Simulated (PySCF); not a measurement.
Gas-phase reaction: 2 GeH₂F₂ = GeH₃F + GeHF₃

Energies from PySCF (xtb for GFN2), thermal terms from the rigid-rotor harmonic-oscillator model, ideal gas at 1 bar. † marks an energy on the PBE0/def2-TZVP geometry and frequencies; other levels use their own. MP2 freezes the core. 6-31G* has spherical d functions here. All species are closed-shell singlets. B3LYP is the form with VWN-RPA correlation. Ge: all electrons, no relativistic terms. GeH₂F₂, GeHF₃: computed as isolated molecules; such fragments, hydroxides, amides, oligomers or adducts are transient or little studied in the gas. MP2 isn't extrapolated to the basis-set limit.

```csv
level,"ΔH°(298 K), kJ"
B3LYP/6-31G*,0
BLYP/def2-TZVP†,(withheld)
GFN2-xTB,(withheld)
HF/6-31G*,(withheld)
HF/def2-TZVP†,1
MP2/def2-SVP†,-1
PBE/def2-SVP,2
PBE0/def2-QZVP†,1
ωB97M-V/def2-TZVP†,(withheld)
```

Fill in the missing entries.


- BLYP/def2-TZVP†, ΔH°(298 K), kJ: 4
- GFN2-xTB, ΔH°(298 K), kJ: 33
- HF/6-31G*, ΔH°(298 K), kJ: 0
- ωB97M-V/def2-TZVP†, ΔH°(298 K), kJ: 1
